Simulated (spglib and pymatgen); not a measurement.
An unreduced description of a crystal follows.

```
MnAlF5
1.0
    1.79053     4.94304     0.00000
    1.79053     4.94304     9.47934
    1.79053    -4.94304    -9.47934
Al F Mn
2 10 2
Direct
  0.48070   0.64937   0.36214
  0.80098   0.73923   0.95200
  0.36611   0.63962   0.48648
  0.18375   0.48080   0.82766
  0.61100   0.65168   0.22953
  0.67068   0.73692   0.08461
  0.88084   0.38184   0.22953
  0.50494   0.13725   0.85002
  0.40084   0.00676   0.08461
  0.77674   0.25135   0.46412
  0.09793   0.90780   0.48648
  0.91557   0.74898   0.82766
  0.14084   0.69430   0.65707
  0.64084   0.19430   0.65707
```

Task: Find the space group, the conventional cell and the occupied Wyckoff positions.

Result: Orthorhombic, point group mmm, Pearson symbol oS28; the primitive cell holds 14 atoms. Sites, in one of the equivalent choices of origin:

Space group Cmcm (No. 63); a = 3.5811 Å, b = 9.8861 Å, c = 9.4793 Å, α = β = γ = 90.00°

```csv
atom,site,symmetry,x,y,z
Mn,4b,2/m..,0.0000,0.5000,0.0000
Al,4c,m2m,0.0000,0.2051,0.2500
F,4c,m2m,0.0000,0.6929,0.2500
F,8f,m..,0.0000,0.0725,0.1151
F,8f,m..,0.0000,0.3294,0.1159
```

Structure: Materials Project mp-28850, relaxed with DFT. By spglib and pymatgen, symprec 0.01 Å.
